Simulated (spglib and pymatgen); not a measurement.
Film: Tb2FeCo3, R-3m, hexagonal axes (No. 166), a = b = 5.2126 Å, c = 11.9634 Å, α = β = 90.00°, γ = 120.00°.

Substrate: TiO2, P4₂/mnm (No. 136), a = b = 4.5998 Å, c = 2.9592 Å, α = β = γ = 90.00°; face (110).

Task: How well do low-index faces of Tb2FeCo3 match TiO2 (110)? Give a small common cell within about 3 % in length and 1 % in angle.

Result: This is not unique; one that fits is lattice matching after Zur and McGill, cells up to 250 Å², about 3 % in length and 1 % in angle, strain as put on the film; geometry alone, chemistry at the interface ignored.

```json
[
 {"film face": "(001)", "film meshes": "9", "substrate meshes": "11", "area (Å²)": "211.8", "side 1 (Å)": "8.79", "side 2 (Å)": "24.46", "angle (°)": "79.8", "strain 1 (%)": "-2.6", "strain 2 (%)": "+2.4"},
 {"film face": "(100)", "film meshes": "none", "substrate meshes": "–", "area (Å²)": "–", "side 1 (Å)": "–", "side 2 (Å)": "–", "angle (°)": "–", "strain 1 (%)": "–", "strain 2 (%)": "–"},
 {"film face": "(110)", "film meshes": "5", "substrate meshes": "9", "area (Å²)": "173.3", "side 1 (Å)": "8.88", "side 2 (Å)": "19.74", "angle (°)": "81.4", "strain 1 (%)": "-1.7", "strain 2 (%)": "-2.1"},
 {"film face": "(012)", "film meshes": "8", "substrate meshes": "11", "area (Å²)": "211.8", "side 1 (Å)": "7.15", "side 2 (Å)": "29.64", "angle (°)": "88.4", "strain 1 (%)": "-1.0", "strain 2 (%)": "+2.6"}
]
```

TiO2: Structure: Materials Project mp-2657, relaxed with DFT.

Structure: Materials Project mp-1217710, relaxed with DFT. Worked out with spglib and pymatgen to 0.01 Å.
